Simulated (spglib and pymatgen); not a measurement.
**Rb2CuF6 structure problem**

A powder of Rb2CuF6 is cubic.

Simulated powder pattern, Cu Kα, λ = 1.54184 Å (kinematic, ideal powder, no thermal factors, no anomalous dispersion; the 18 strongest lines at most, above 1 %, up to 2θ = 90°):

```
2θ (°)  I/Imax (%)
------  ----------
18.32           47
21.18          9.5
30.13          100
35.49           12
37.13           39
43.14           50
48.54          6.8
53.52           36
57.05          8.9
62.65           27
65.88          6.3
66.93          4.0
71.08           20
75.13          9.6
79.10          8.3
82.04          4.1
86.91           22
89.81          2.1
```

Q: Assign Miller indices and find the cell.

A: With 1/d² = (h² + k² + l²)/a², the values of sin²θ stand in the ratios 3 : 4 : 8 : 11 : 12 : 16 : 20 : 24 : 27 : 32 : 35 : 36 : 40 : 44 : 48 : 51 : 56 : 59. Centring F, a = b = c = 8.388 Å, α = β = γ = 90.00°. Lines: 18.32° (111), 21.18° (200), 30.13° (220), 35.49° (311), 37.13° (222), 43.14° (400), 48.54° (420), 53.52° (422), 57.05° (511)+(333), 62.65° (440), 65.88° (531), 66.93° (442)+(600), 71.08° (620), 75.13° (622), 79.10° (444), 82.04° (551)+(711), 86.91° (642), 89.81° (553)+(731). The structure behind the pattern has space group Fm-3m (No. 225); the lines alone need not fix it.

Structure: Materials Project mp-1206438, relaxed with DFT. (spglib and pymatgen; tolerance 0.01 Å.)
